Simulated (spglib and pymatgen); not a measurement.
# Sn₂Ru: one structure

```cif
data_Ru4Sn8
_chemical_formula_sum 'Sn8 Ru4'
_space_group_name_H-M_alt 'I4/mcm'
_space_group_IT_number 140
_space_group_name_Hall '-I 4 2c'
_cell_length_a 6.38739
_cell_length_b 6.38739
_cell_length_c 5.77423
_cell_angle_alpha 90.000
_cell_angle_beta 90.000
_cell_angle_gamma 90.000
loop_
_atom_site_label
_atom_site_type_symbol
_atom_site_symmetry_multiplicity
_atom_site_Wyckoff_symbol
_atom_site_fract_x
_atom_site_fract_y
_atom_site_fract_z
_atom_site_occupancy
Sn1 Sn 8 h 0.33729 0.16271 0.00000 1
Ru1 Ru 4 a 0.00000 0.00000 0.25000 1
```

List the strongest reflections for Cu Kα radiation (λ = 1.54184 Å).

Simulated powder pattern, Cu Kα, λ = 1.54184 Å (kinematic, ideal powder, no thermal factors, no anomalous dispersion; the 30 strongest lines at most, above 1 %, up to 2θ = 90°):

| 2θ (°) | d (Å) | I/Imax (%) | hkl |
|---|---|---|---|
| 19.66 | 4.517 | 5.3 | (110) |
| 30.97 | 2.887 | 9.6 | (002) |
| 35.05 | 2.560 | 100 | (211) |
| 36.95 | 2.433 | 37 | (112) |
| 39.92 | 2.258 | 12 | (220) |
| 42.19 | 2.142 | 41 | (202) |
| 44.87 | 2.020 | 39 | (310) |
| 51.37 | 1.779 | 1.4 | (222) |
| 57.76 | 1.596 | 23 | (213) |
| 61.60 | 1.506 | 2.6 | (330) |
| 62.03 | 1.496 | 15 | (411) |
| 64.56 | 1.444 | 7.2 | (004) |
| 65.33 | 1.428 | 6.6 | (420) |
| 66.97 | 1.397 | 13 | (402) |
| 70.55 | 1.335 | 22 | (332) |
| 78.67 | 1.216 | 3.2 | (224) |
| 79.40 | 1.207 | 7.5 | (413) |
| 82.05 | 1.174 | 13 | (314) |
| 83.14 | 1.162 | 9.3 | (521) |
| 84.27 | 1.149 | 5.4 | (512) |
| 86.12 | 1.129 | 1.9 | (440) |
| 89.46 | 1.095 | 4.0 | (530) |

The structure is the DFT-relaxed one (GGA, GGA+U or r2SCAN) of Materials Project entry mp-510219. (spglib and pymatgen; tolerance 0.01 Å.)
